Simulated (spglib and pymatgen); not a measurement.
Simulated powder pattern, Cu Kα1, λ = 1.54056 Å (kinematic, ideal powder, no thermal factors, no anomalous dispersion; the 14 strongest lines at most, above 1 %, up to 2θ = 90°):

```
2θ (°)  I/Imax (%)
------  ----------
20.36           27
21.23           37
25.06           83
25.25           29
26.32           52
27.61          100
28.45           66
29.12           27
35.80           42
37.08           24
39.86           51
41.43           47
42.67           36
50.51           40
```

Q: Pick the candidate that matches the pattern.
(A) YbPrS3, Cmcm (No. 63), a = 4.0077 Å, b = 13.9137 Å, c = 8.8767 Å, α = β = γ = 90.00°
(B) YbCeS3, Cmcm (No. 63), a = 3.8681 Å, b = 13.2013 Å, c = 9.2413 Å, α = β = γ = 90.00°
(C) YbNdS3, Cmcm (No. 63), a = 3.9764 Å, b = 13.8317 Å, c = 8.9033 Å, α = β = γ = 90.00°
(D) Yb2PbS4, Pnma (No. 62), a = 10.7419 Å, b = 4.3556 Å, c = 14.9207 Å, α = β = γ = 90.00°

A: D, Yb2PbS4, Pnma (No. 62), a = 10.7419 Å, b = 4.3556 Å, c = 14.9207 Å, α = β = γ = 90.00°

Other candidates: YbPrS3, DFT-relaxed, Materials Project mp-1079995; YbCeS3, DFT-relaxed, Materials Project mp-1079021; YbNdS3, DFT-relaxed, Materials Project mp-560374.

Structure: Materials Project mp-1193466, relaxed with DFT. Analysis: spglib and pymatgen, 0.01 Å.
